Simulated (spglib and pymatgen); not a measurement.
Film: Tb3Ge3Ru2, Cmcm (No. 63), a = 4.2501 Å, b = 10.8710 Å, c = 13.9617 Å, α = β = γ = 90.00°.

Substrate: CaF2, Fm-3m (No. 225), a = b = c = 5.5160 Å, α = β = γ = 90.00°; face (001).

Question: How well do low-index faces of Tb3Ge3Ru2 match CaF2 (001)? Give a small common cell within about 3 % in length and 1 % in angle.

Answer: This is not unique; one that fits is lattice matching after Zur and McGill, cells up to 250 Å², about 3 % in length and 1 % in angle, strain as put on the film; geometry alone, chemistry at the interface ignored.

```json
[
 {"film face": "(100)", "film meshes": "none", "substrate meshes": "–", "area (Å²)": "–", "side 1 (Å)": "–", "side 2 (Å)": "–", "angle (°)": "–", "strain 1 (%)": "–", "strain 2 (%)": "–"},
 {"film face": "(010)", "film meshes": "none", "substrate meshes": "–", "area (Å²)": "–", "side 1 (Å)": "–", "side 2 (Å)": "–", "angle (°)": "–", "strain 1 (%)": "–", "strain 2 (%)": "–"},
 {"film face": "(001)", "film meshes": "8", "substrate meshes": "12", "area (Å²)": "182.6", "side 1 (Å)": "11.03", "side 2 (Å)": "16.55", "angle (°)": "90.0", "strain 1 (%)": "+1.5", "strain 2 (%)": "-2.7"},
 {"film face": "(110)", "film meshes": "none", "substrate meshes": "–", "area (Å²)": "–", "side 1 (Å)": "–", "side 2 (Å)": "–", "angle (°)": "–", "strain 1 (%)": "–", "strain 2 (%)": "–"}
]
```

CaF2: The structure is the DFT-relaxed one (GGA, GGA+U or r2SCAN) of Materials Project entry mp-2741.

Structure: Materials Project mp-1188258, relaxed with DFT. By spglib and pymatgen, symprec 0.01 Å.
